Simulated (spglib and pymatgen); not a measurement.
Film: CaSn2Rh, Cmcm (No. 63), a = 4.3815 Å, b = 10.8621 Å, c = 7.4999 Å, α = β = γ = 90.00°.

Substrate: MgO, Fm-3m (No. 225), a = b = c = 4.1940 Å, α = β = γ = 90.00°; face (001).

Question: Find a small coincidence cell for low-index faces of CaSn2Rh on MgO (001), and its misfit.

Answer: Several could match; the one computed here: lattice matching after Zur and McGill, cells up to 250 Å², about 3 % in length and 1 % in angle, strain as put on the film; geometry alone, chemistry at the interface ignored.

| film face | film meshes | substrate meshes | area (Å²) | side 1 (Å) | side 2 (Å) | angle (°) | strain 1 (%) | strain 2 (%) |
|---|---|---|---|---|---|---|---|---|
| (100) | none | – | – | – | – | – | – | – |
| (010) | 4 | 15 | 131.9 | 8.90 | 14.83 | 90.0 | +2.4 | -2.0 |
| (001) | 9 | 24 | 211.1 | 5.93 | 35.71 | 85.2 | +1.3 | -2.6 |
| (110) | 2 | 10 | 87.9 | 5.93 | 14.83 | 90.0 | +1.3 | -1.1 |

MgO: Coordinates from mp-1265 of the Materials Project (computed, not measured).

Structure: Materials Project mp-11959, relaxed with DFT. By spglib and pymatgen, symprec 0.01 Å.
